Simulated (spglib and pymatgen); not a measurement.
```
EuBPd3
1.0
    4.34027     0.00000     0.00000
    0.00000     4.34027     0.00000
    0.00000     0.00000     4.34027
Eu B Pd
1 1 3
Direct
  0.00000   0.00000   0.00000
  0.50000   0.50000   0.50000
  0.00000   0.50000   0.50000
  0.50000   0.00000   0.50000
  0.50000   0.50000   0.00000
```

Q: Compute the reciprocal basis b1, b2, b3 (a_i·b_j = 2π δ_ij).

A: rows in 1/Å:
```
1.4476  0.0000  0.0000
0.0000  1.4476  0.0000
0.0000  0.0000  1.4476
```

Zone volume 3.034 Å⁻³.

Q: Reduce the Γ-centred 10×10×10 Monkhorst–Pack mesh by symmetry and time reversal: how many points are left?

A: 56 of 1000.

Q: Give a standard band path and its points in this reciprocal basis.

A: This is not unique; one that fits is the path of Hinuma et al. (seekpath, lattice type cP2): Γ–X, X–M, M–Γ, Γ–R, R–X, R–M.

```json
[
 {"point": "Γ", "k1": "0.0000", "k2": "0.0000", "k3": "0.0000"},
 {"point": "X", "k1": "0.0000", "k2": "0.5000", "k3": "0.0000"},
 {"point": "M", "k1": "0.5000", "k2": "0.5000", "k3": "0.0000"},
 {"point": "R", "k1": "0.5000", "k2": "0.5000", "k3": "0.5000"}
]
```

Coordinates from mp-20040 of the Materials Project (computed, not measured). Worked out with spglib and pymatgen to 0.01 Å.
